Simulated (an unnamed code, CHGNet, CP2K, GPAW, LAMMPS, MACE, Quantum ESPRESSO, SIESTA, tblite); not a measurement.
# CP2K on glassy 63GeO2-37Al2O3 (mol %) (112 atoms): settings against a plane-wave reference, part 2 of 2

Aim: run glassy 63GeO2-37Al2O3 (mol %) (112 atoms) in CP2K and see how near its forces come to a plane-wave reference.

Program: CP2K 2026.2; the method stands at each step. Banners, paths, timers and routine set-up lines are dropped from the logs unmarked, and long logs keep their key lines alone; longer cuts are marked.

So far. Step 2 (PBE, DZVP-MOLOPT-SR, 600/50 Ry, OT CG): Forces lie 8.8 % from the reference's; the SCF took 66 steps. Step 3 (GFN1-xTB, OT DIIS): Against the first run (8.8 %), the force difference from the reference is 54 %; the model has changed, so this is no error of the program alone.

## (4) PBE, DZVP-MOLOPT-SR, 600/50 Ry, SIGN filter 1e-07, SCF 1e-07

Method: Kohn-Sham DFT, PBE, GTH-PBE pseudopotentials, Gaussian and plane waves, DZVP-MOLOPT-SR-GTH, linear-scaling purification of the density matrix.

input.inp reads:

```
&GLOBAL
  PROJECT cell
  RUN_TYPE ENERGY_FORCE
  PRINT_LEVEL LOW
&END GLOBAL
&FORCE_EVAL
  METHOD QS
  STRESS_TENSOR ANALYTICAL
  &DFT
    BASIS_SET_FILE_NAME BASIS_MOLOPT
    POTENTIAL_FILE_NAME GTH_POTENTIALS
    &MGRID
      CUTOFF 600
      REL_CUTOFF 50
      NGRIDS 5
    &END MGRID
    &QS
      EPS_DEFAULT 1.0E-10
      LS_SCF T
    &END QS
    &LS_SCF
      PURIFICATION_METHOD SIGN
      EPS_FILTER 1.0E-07
      EPS_SCF 1.0E-07
      MAX_SCF 60
      S_PRECONDITIONER ATOMIC
      MIXING_FRACTION 0.45
      REPORT_ALL_SPARSITIES F
    &END LS_SCF
    &XC
      &XC_FUNCTIONAL PBE
      &END XC_FUNCTIONAL
    &END XC
    &PRINT
      &MULLIKEN ON
      &END MULLIKEN
    &END PRINT
  &END DFT
  &SUBSYS
    &CELL
      A 11.36488 0.00000 0.00000
      B 0.00000 11.36488 0.00000
      C 0.00000 0.00000 11.36488
    &END CELL
    &TOPOLOGY
      COORD_FILE_NAME structure.xyz
      COORD_FILE_FORMAT XYZ
    &END TOPOLOGY
    &KIND Ge
      BASIS_SET DZVP-MOLOPT-SR-GTH-q4
      POTENTIAL GTH-PBE-q4
    &END KIND
    &KIND Al
      BASIS_SET DZVP-MOLOPT-SR-GTH-q3
      POTENTIAL GTH-PBE-q3
    &END KIND
    &KIND O
      BASIS_SET DZVP-MOLOPT-SR-GTH-q6
      POTENTIAL GTH-PBE-q6
    &END KIND
  &END SUBSYS
  &PRINT
    &FORCES ON
    &END FORCES
    &STRESS_TENSOR ON
    &END STRESS_TENSOR
  &END PRINT
&END FORCE_EVAL
```

structure.xyz reads:

```xyz
112

Ge 10.49126 1.03432 2.25797
Ge 6.67300 4.10795 2.35321
Ge 2.85509 2.98430 7.05077
Ge 7.22272 1.73985 9.21658
Ge 10.40318 4.24581 3.22001
Ge 8.16328 6.63607 2.96157
Ge 10.65264 0.30810 8.26295
Ge 9.32363 8.67061 0.85123
Ge 1.29094 6.44502 5.29126
Ge 5.64312 4.71358 6.35990
Ge 7.69061 0.09910 0.90396
Ge 2.72359 4.56141 9.86722
Ge 5.57152 9.02565 8.01724
Ge 0.15786 8.88700 3.53630
Ge 4.29445 9.41739 3.90452
Ge 0.00409 5.19807 0.18582
Ge 2.47425 7.63493 8.25602
Ge 7.32512 8.95859 5.18864
Ge 10.26953 8.59174 9.51400
Al 7.05952 7.51628 10.76868
[... 88 atom lines left out ...]
O 11.31317 5.75449 6.19738
O 2.55346 3.46981 2.08125
O 0.84373 1.07796 2.01590
O 5.98929 9.56843 4.41662
```

Run with:

```bash
OMP_NUM_THREADS=1 mpirun -np 4 cp2k.psmp -i input.inp > output.txt
```

Numbers of over 12 decimals in the logs are rounded to 6 here.

Output:

```text
CP2K| version string:                                       CP2K version 2026.2
 CP2K| Input file name                                                 input.inp
 GLOBAL| Basis set file name                                        BASIS_MOLOPT
 GLOBAL| Potential file name                                      GTH_POTENTIALS
 GLOBAL| Run type                                                   ENERGY_FORCE
 GLOBAL| Total number of message passing processes                             4
 GLOBAL| Number of threads for this process                                    1
 TOTAL NUMBERS AND MAXIMUM NUMBERS
  Total number of            - Atomic kinds:                                   3
                             - Atoms:                                        112
[... lines left out ...]
 Re-scaling the density matrix to get the right number of electrons
[... lines left out ...]
 Density matrix:  iter, mu, trace error:  1  -0.100000000   -78.999981382
 Density matrix:  iter, mu, trace error:  2  -0.090000000   -65.000000184
 Density matrix:  iter, mu, trace error:  3  -0.070000000   -35.000000028
[... lines left out ...]
 Density matrix:  iter, mu, trace error:  1   0.120000000    -0.000020648
[... lines left out ...]
 Density matrix:  iter, mu, trace error:  1   0.120000000    -0.000000023
[... lines left out ...]
 SCF run converged in    10 steps.
 !-----------------------------------------------------------------------------!
                     Mulliken Population Analysis
 #  Atom  Element  Kind  Atomic population                           Net charge
       1     Ge       1          2.579693                              1.420307
       2     Ge       1          2.653550                              1.346450
       3     Ge       1          2.670692                              1.329308
[...]
111     O        3          6.682278                             -0.682278
     112     O        3          6.718821                             -0.718821
 # Total charge                            567.999995                  0.000005
 !-----------------------------------------------------------------------------!
 ENERGY| Total FORCE_EVAL ( QS ) energy [hartree]          -1261.731816
 FORCES| Atomic forces [hartree/bohr]
 FORCES|   Atom     x               y               z               |f|
 FORCES|      1 -3.05082520E-03  2.31469812E-02 -5.71838923E-03   2.40372679E-02
 FORCES|      2 -4.70168852E-04  1.77426451E-02 -4.17067917E-02   4.53263609E-02
 FORCES|      3  5.00810942E-02  2.90613866E-02  1.38926359E-02   5.95456592E-02
[...]
FORCES|    111 -1.10982596E-02 -1.56576204E-02 -1.98829415E-02   2.76344677E-02
 FORCES|    112 -1.97770568E-02  3.57252658E-02 -3.01792929E-02   5.07761392E-02
 FORCES| Sum     3.05548801E-03  2.59481570E-03 -5.59796608E-05
 FORCES| Total atomic force                                       4.00901599E-03
 STRESS| Analytical stress tensor [bar]
 STRESS|                        x                   y                   z
 STRESS|      x        1.05761619242E+05   1.37306007701E+03  -3.99055455808E+03
 STRESS|      y        1.37306007701E+03   1.02324575389E+05  -3.74345392648E+03
 STRESS|      z       -3.99055455808E+03  -3.74345392648E+03   1.14207530823E+05
 STRESS| 1/3 Trace                                             1.07431241818E+05
```

Numbers from this run, and their distance from the reference:

```
r.m.s. force component                          : 1.197 eV/Å
r.m.s. difference of force components           : 108.6 meV/Å
longest difference of force vectors             : 384.7 meV/Å
force difference over r.m.s. force              : 8.984 %
slope of forces against the reference's         : 0.9862
correlation of force components                 : 0.996
pressure                                        : 10.74 GPa
pressure difference                             : -0.0846 GPa
energy less the same-level run's                : 0.0029 meV/atom
r.m.s. force difference from the same-level run : 8.699 meV/Å
```

Against the first run (8.8 %), the force difference from the reference is 9.0 % (10 SCF steps against 66): another solver or mixer reaches the same state.

## (5) PBE, DZVP-MOLOPT-SR, 600/50 Ry, SIGN filter 1e-04, SCF 1e-05

Method: Kohn-Sham DFT, PBE, GTH-PBE pseudopotentials, Gaussian and plane waves, DZVP-MOLOPT-SR-GTH, linear-scaling purification of the density matrix.

Edit input.inp of step 4 so:

```diff
@@ -22,4 +22,4 @@
       PURIFICATION_METHOD SIGN
-      EPS_FILTER 1.0E-07
-      EPS_SCF 1.0E-07
+      EPS_FILTER 1.0E-04
+      EPS_SCF 1.0E-05
       MAX_SCF 60
@@ -44,6 +44,30 @@
     &END CELL
-    &TOPOLOGY
-      COORD_FILE_NAME structure.xyz
-      COORD_FILE_FORMAT XYZ
-    &END TOPOLOGY
+    &COORD
+      SCALED
+      Ge 0.92313 0.09101 0.19868
+      Ge 0.58716 0.36146 0.20706
+      Ge 0.25122 0.26259 0.62040
+      Ge 0.63553 0.15309 0.81097
+      Ge 0.91538 0.37359 0.28333
+      Ge 0.71829 0.58391 0.26059
+      Ge 0.93733 0.02711 0.72706
+      Ge 0.82039 0.76293 0.07490
+      Ge 0.11359 0.56710 0.46558
+      Ge 0.49654 0.41475 0.55961
+      Ge 0.67670 0.00872 0.07954
+      Ge 0.23965 0.40136 0.86822
+      Ge 0.49024 0.79417 0.70544
+      Ge 0.01389 0.78197 0.31116
+      Ge 0.37787 0.82864 0.34356
+      Ge 0.00036 0.45738 0.01635
+      Ge 0.21771 0.67180 0.72645
+      Ge 0.64454 0.78827 0.45655
+      Ge 0.90362 0.75599 0.83714
+      Al 0.62117 0.66136 0.94754
+[... 88 atom lines left out ...]
+      O 0.99545 0.50634 0.54531
+      O 0.22468 0.30531 0.18313
+      O 0.07424 0.09485 0.17738
+      O 0.52700 0.84193 0.38862
+    &END COORD
     &KIND Ge
```

Output:

```text
CP2K| version string:                                       CP2K version 2026.2
 CP2K| Input file name                                                 input.inp
 GLOBAL| Basis set file name                                        BASIS_MOLOPT
 GLOBAL| Potential file name                                      GTH_POTENTIALS
[... lines left out ...]
 Re-scaling the density matrix to get the right number of electrons
[... lines left out ...]
 Density matrix:  iter, mu, trace error:  1  -0.100000000   -78.997645878
[... lines left out ...]
 Density matrix:  iter, mu, trace error:  2  -0.090000000   -65.009489103
[... lines left out ...]
 Density matrix:  iter, mu, trace error:  3  -0.070000000   -34.998795323
[... lines left out ...]
 Density matrix:  iter, mu, trace error:  1   0.120000000    -0.000867709
[... lines left out ...]
 Density matrix:  iter, mu, trace error:  1   0.120000000    -0.004315357
[... lines left out ...]
 SCF run converged in     6 steps.
[... lines left out ...]
 ENERGY| Total FORCE_EVAL ( QS ) energy [hartree]          -1261.736341
[... lines left out ...]
 FORCES|      1 -1.70079996E-03  2.22929140E-02 -4.65556896E-03   2.28372735E-02
 FORCES|      2 -9.87405140E-05  1.86518021E-02 -4.32049069E-02   4.70591484E-02
 FORCES|      3  4.54168531E-02  2.81591767E-02  1.44812415E-02   5.53654778E-02
[...]
FORCES|    111 -1.11295395E-02 -1.54708928E-02 -1.95273783E-02   2.72861444E-02
 FORCES|    112 -1.96663967E-02  3.57902711E-02 -2.99965518E-02   5.06705416E-02
 FORCES| Sum     3.05000362E-03  2.61026088E-03 -7.75417450E-05
 FORCES| Total atomic force                                       4.01522063E-03
 STRESS| Analytical stress tensor [bar]
 STRESS|                        x                   y                   z
 STRESS|      x        1.06463035131E+05   1.60253458751E+03  -4.45414281932E+03
 STRESS|      y        1.60253458751E+03   1.01722491800E+05  -3.59784107096E+03
 STRESS|      z       -4.45414281932E+03  -3.59784107096E+03   1.14387075156E+05
 STRESS| 1/3 Trace                                             1.07524200696E+05
```

Against the reference:

```
r.m.s. force component                          : 1.207 eV/Å
r.m.s. difference of force components           : 139.4 meV/Å
longest difference of force vectors             : 575.7 meV/Å
force difference over r.m.s. force              : 11.53 %
slope of forces against the reference's         : 0.9919
correlation of force components                 : 0.9933
pressure                                        : 10.75 GPa
pressure difference                             : -0.0753 GPa
energy less the same-level run's                : -1.097 meV/atom
r.m.s. force difference from the same-level run : 60.8 meV/Å
```

This is a coarse setting, run to see what it loses.

Against the first run (8.8 %), the force difference from the reference is 12 % (6 SCF steps against 66).

## (6) PBE, SZV-MOLOPT-SR, 600/50 Ry, OT CG

Method: Kohn-Sham DFT, PBE, GTH-PBE pseudopotentials, Gaussian and plane waves, SZV-MOLOPT-SR-GTH, orbital transformation.

input.inp reads:

```
&GLOBAL
  PROJECT cell
  RUN_TYPE ENERGY_FORCE
  PRINT_LEVEL LOW
&END GLOBAL
&FORCE_EVAL
  METHOD QS
  STRESS_TENSOR ANALYTICAL
  &DFT
    BASIS_SET_FILE_NAME BASIS_MOLOPT
    POTENTIAL_FILE_NAME GTH_POTENTIALS
    &MGRID
      CUTOFF 600
      REL_CUTOFF 50
      NGRIDS 5
    &END MGRID
    &QS
      EPS_DEFAULT 1.0E-12
    &END QS
    &SCF
      SCF_GUESS ATOMIC
      EPS_SCF 1.0E-06
      MAX_SCF 30
      &OT
        MINIMIZER CG
        PRECONDITIONER FULL_ALL
        ENERGY_GAP 0.001
      &END OT
      &OUTER_SCF
        EPS_SCF 1.0E-06
        MAX_SCF 8
      &END OUTER_SCF
      &PRINT
        &RESTART OFF
        &END RESTART
      &END PRINT
    &END SCF
    &XC
      &XC_FUNCTIONAL PBE
      &END XC_FUNCTIONAL
    &END XC
    &PRINT
      &MULLIKEN ON
      &END MULLIKEN
      &LOWDIN ON
      &END LOWDIN
      &MO_CUBES
        NHOMO 1
        NLUMO 4
        WRITE_CUBE F
      &END MO_CUBES
    &END PRINT
  &END DFT
  &SUBSYS
    &CELL
      A 11.36488 0.00000 0.00000
      B 0.00000 11.36488 0.00000
      C 0.00000 0.00000 11.36488
    &END CELL
    &TOPOLOGY
      COORD_FILE_NAME structure.xyz
      COORD_FILE_FORMAT XYZ
    &END TOPOLOGY
    &KIND Ge
      BASIS_SET SZV-MOLOPT-SR-GTH-q4
      POTENTIAL GTH-PBE-q4
    &END KIND
    &KIND Al
      BASIS_SET SZV-MOLOPT-SR-GTH-q3
      POTENTIAL GTH-PBE-q3
    &END KIND
    &KIND O
      BASIS_SET SZV-MOLOPT-SR-GTH-q6
      POTENTIAL GTH-PBE-q6
    &END KIND
  &END SUBSYS
  &PRINT
    &FORCES ON
    &END FORCES
    &STRESS_TENSOR ON
    &END STRESS_TENSOR
  &END PRINT
&END FORCE_EVAL
```

structure.xyz is that of step 4.

Run with:

```bash
OMP_NUM_THREADS=2 cp2k.psmp -i input.inp > output.txt
```

Output:

```text
CP2K| version string:                                       CP2K version 2026.2
 CP2K| Input file name                                                 input.inp
 GLOBAL| Basis set file name                                        BASIS_MOLOPT
 GLOBAL| Potential file name                                      GTH_POTENTIALS
 GLOBAL| Run type                                                   ENERGY_FORCE
 GLOBAL| Total number of message passing processes                             1
 GLOBAL| Number of threads for this process                                    2
[... lines left out ...]
 Number of electrons:                                                        568
[... lines left out ...]
  Step     Update method    Convergence         Total energy    Change
[... lines left out ...]
  Total energy:                                             -1256.542225
[... lines left out ...]
  Step     Update method    Convergence         Total energy    Change
[... lines left out ...]
  *** SCF run converged in     5 steps ***
[... lines left out ...]
  Total energy:                                             -1256.543102
[... lines left out ...]
  outer SCF loop converged in   2 iterations or   68 steps
[... lines left out ...]
 Fermi Energy [eV] :    4.351265
  Using OT eigensolver for additional unoccupied orbitals spin            1
  Lowest Eigenvalues of the unoccupied subspace spin            1
 OT| Eigensolver reached convergence in 101 iterations
       0.24188804      0.28872684      0.30077088      0.30681914
 HOMO - LUMO gap [eV] :    2.230843
 ENERGY| Total FORCE_EVAL ( QS ) energy [hartree]          -1256.543102
 FORCES| Atomic forces [hartree/bohr]
 FORCES|   Atom     x               y               z               |f|
 FORCES|      1 -5.40801758E-03  2.60693849E-02 -1.66319637E-02   3.13923828E-02
 FORCES|      2  4.97500483E-04  1.25240247E-02 -4.78603090E-02   4.94743153E-02
 FORCES|      3  5.19331465E-02  3.03710686E-02  1.19740448E-02   6.13419209E-02
[...]
FORCES|    111 -7.13344456E-03 -2.03895391E-02 -2.32248384E-02   3.17176994E-02
 FORCES|    112 -2.70204972E-02  4.23469994E-02 -3.67804278E-02   6.22589391E-02
 FORCES| Sum     2.84709672E-03  1.68397545E-03 -1.36897398E-03
 FORCES| Total atomic force                                       3.57991938E-03
 STRESS| Analytical stress tensor [bar]
 STRESS|                        x                   y                   z
 STRESS|      x        2.18886599697E+05  -1.43329141678E+03  -6.70714155351E+03
 STRESS|      y       -1.43329141678E+03   2.30319296671E+05   5.84745202624E+03
 STRESS|      z       -6.70714155351E+03   5.84745202624E+03   2.35672860658E+05
 STRESS| 1/3 Trace                                             2.28292919009E+05
```

Numbers from this run, and their distance from the reference:

```yaml
r_m_s_force_component: 1.431 eV/Å
r_m_s_difference_of_force_components: 365.7 meV/Å
longest_difference_of_force_vectors: 1570 meV/Å
force_difference_over_r_m_s_force: 30.25 %
slope_of_forces_against_the_reference_s: 1.155
correlation_of_force_components: 0.9756
spacing_of_highest_filled_and_lowest_empty_level: 2.231 eV
gap_difference: -0.4012 eV
pressure: 22.83 GPa
pressure_difference: 12 GPa
```

This is a coarse setting, run to see what it loses.

Against the first run (8.8 %), the force difference from the reference is 30 %, with 448 basis functions against 1456: the smaller basis costs accuracy.

## (7) Side by side

Differences are against the plane-wave reference, forces as r.m.s. over components; share is that over the reference's r.m.s. force, slope the least-squares factor from reference forces to these. Total energies of different programs have different zeros and aren't compared.

```
                                                                       run  Δ force, r.m.s. (meV/Å)  share (%)  slope  Δ pressure (GPa)  Δ gap (eV)
                                                                 reference                        -          -      -                 -           -
                                CP2K PBE, DZVP-MOLOPT-SR, 600/50 Ry, OT CG                      107       8.82  0.985           -0.0866      -0.122
                                                    CP2K GFN1-xTB, OT DIIS                      651       53.8  0.703             -21.7           -
         CP2K PBE, DZVP-MOLOPT-SR, 600/50 Ry, SIGN filter 1e-07, SCF 1e-07                      109       8.98  0.986           -0.0846           -
CP2K PBE, DZVP-MOLOPT-SR, 600/50 Ry, SIGN filter 1e-04, SCF 1e-05 (coarse)                      139       11.5  0.992           -0.0753           -
                        CP2K PBE, SZV-MOLOPT-SR, 600/50 Ry, OT CG (coarse)                      366       30.3  1.155              12.0      -0.401
```

Rows marked coarse were listed beforehand as settings not expected to be converged; some can still land near the reference.

Mean charges by element (e), by run and scheme:

```
                                                              run    scheme     Ge     Al      O
                       CP2K PBE, DZVP-MOLOPT-SR, 600/50 Ry, OT CG  Mulliken  +1.42  +1.00  -0.69
                                           CP2K GFN1-xTB, OT DIIS  Mulliken  +1.02  +1.39  -0.70
CP2K PBE, DZVP-MOLOPT-SR, 600/50 Ry, SIGN filter 1e-07, SCF 1e-07  Mulliken  +1.42  +1.00  -0.69
```

Within one program, basis, potentials and functional, energies share a zero. Each run against its twin at the usual cutoff or grid and solver:

```
                                                              run                              twin  Δ energy (meV/atom)  Δ force, r.m.s. (meV/Å)
CP2K PBE, DZVP-MOLOPT-SR, 600/50 Ry, SIGN filter 1e-07, SCF 1e-07  DZVP-MOLOPT-SR, 600/50 Ry, OT CG               0.0029                     8.70
CP2K PBE, DZVP-MOLOPT-SR, 600/50 Ry, SIGN filter 1e-04, SCF 1e-05  DZVP-MOLOPT-SR, 600/50 Ry, OT CG                -1.10                     60.8
```

## (8) Results

```json
{
 "nearest in forces": "CP2K PBE, DZVP-MOLOPT-SR, 600/50 Ry, OT CG, 8.8 %"
}
```

**Reading.** The PBE runs in local orbitals, coarse settings apart, differ by 8.8 % (CP2K PBE, DZVP-MOLOPT-SR, 600/50 Ry, OT CG) to 9.0 % (CP2K PBE, DZVP-MOLOPT-SR, 600/50 Ry, SIGN filter 1e-07, SCF 1e-07); basis, grid and potentials can all enter. Tight binding differs by 54 % (CP2K GFN1-xTB, OT DIIS); it is another model, with fitted parameters of its own, and the xTB methods hold dispersion. Runs with settings chosen to be coarse differ by 12 % (CP2K PBE, DZVP-MOLOPT-SR, 600/50 Ry, SIGN filter 1e-04, SCF 1e-05) to 30 % (CP2K PBE, SZV-MOLOPT-SR, 600/50 Ry, OT CG), their programs' other errors included. CP2K PBE, SZV-MOLOPT-SR, 600/50 Ry, OT CG stiffens the forces by a factor of 1.15 while following their directions (correlation 0.976). At the same functional, gaps differ from the reference's 2.63 eV by between -0.40 and -0.12 eV. In pressure, CP2K PBE, SZV-MOLOPT-SR, 600/50 Ry, OT CG misses by +12.0 GPa, at the same functional. Charges hang on model and program or settings: among these rows the mean for Ge runs from +1.02 to +1.42 e. With SIGN, tightening the sparsity filter from 1e-04 to 1e-07, and the SCF threshold with it, takes the force difference from the cubic solver from 61 to 8.7 meV/Å. Periodic xTB results under one method name differ between programs and library versions. The potentials hold different valence shells: 758 electrons in the reference, 568 in CP2K with SZV-MOLOPT-SR; this bears on differences. The reference's pressure holds the uncorrected Pulay stress of its 60 Ry basis, so small pressure differences, and their order, may be the reference's own error. The quench rate of 20 K/ps is many orders above laboratory rates, so the cell is likely richer in defects and strain than a real sample. The network of bonds at the start is that of the classical potential that made the cell, and needn't be the one that DFT or experiment would give. The electronic-structure runs sample only Γ, in a cell whose shortest periodic width is 11 Å.

[Also dropped from logs without a mark: logging warnings of Python, and SIESTA's first energy breakdown and zero terms.]

[Logs are printed without paths, hosts, clocks, repeated set-up lines and the standing remarks that a program may print on its own settings, such as how far it seeks lower states.]

[Hosts, paths, dates, database ids (printed as entryN), source tags and the programs' standing remarks are cut or masked in the printed files.]

[This study's Quantum ESPRESSO runs used version 7.5.]
